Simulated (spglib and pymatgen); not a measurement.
## Be(B$_{6}$C)$_{2}$ in R-3m

```cif
data_C6B36Be3
_chemical_formula_sum 'Be3 B36 C6'
_space_group_name_H-M_alt 'R-3m :H'
_space_group_IT_number 166
_space_group_name_Hall '-R 3 2"'
_cell_length_a 5.60193
_cell_length_b 5.60193
_cell_length_c 12.37504
_cell_angle_alpha 90.000
_cell_angle_beta 90.000
_cell_angle_gamma 120.000
loop_
_atom_site_label
_atom_site_type_symbol
_atom_site_symmetry_multiplicity
_atom_site_Wyckoff_symbol
_atom_site_fract_x
_atom_site_fract_y
_atom_site_fract_z
_atom_site_occupancy
Be1 Be 3 b 0.00000 0.00000 0.50000 1
B1 B 18 h 0.17240 0.34481 0.02431 1
B2 B 18 h 0.22002 0.11001 0.11266 1
C1 C 6 c 0.00000 0.00000 0.36518 1
```

### Question
What layers does a cut along (012) meet, and what is the surface unit cell?

### Answer
Surface mesh 5.242 Å × 5.602 Å, angle 90.0°, area 29.36 Å². The stacking repeats (up to a lateral shift) every 3.818 Å. Layers (atoms within 0.1 Å grouped), per mesh:

```json
[
 {"layer": "1", "height (Å)": "0.00", "atoms": "B", "gap to next (Å)": "0.22"},
 {"layer": "2", "height (Å)": "0.22", "atoms": "B2", "gap to next (Å)": "0.25"},
 {"layer": "3", "height (Å)": "0.47", "atoms": "C", "gap to next (Å)": "0.56"},
 {"layer": "4", "height (Å)": "1.03", "atoms": "B2", "gap to next (Å)": "0.47"},
 {"layer": "5", "height (Å)": "1.50", "atoms": "B2 Be", "gap to next (Å)": "0.47"},
 {"layer": "6", "height (Å)": "1.97", "atoms": "B2", "gap to next (Å)": "0.56"},
 {"layer": "7", "height (Å)": "2.53", "atoms": "C", "gap to next (Å)": "0.25"},
 {"layer": "8", "height (Å)": "2.78", "atoms": "B2", "gap to next (Å)": "0.22"},
 {"layer": "9", "height (Å)": "3.00", "atoms": "B", "gap to next (Å)": "0.81"}
]
```

Structure: Materials Project mp-1104026, relaxed with DFT. Analysis: spglib and pymatgen, 0.01 Å.
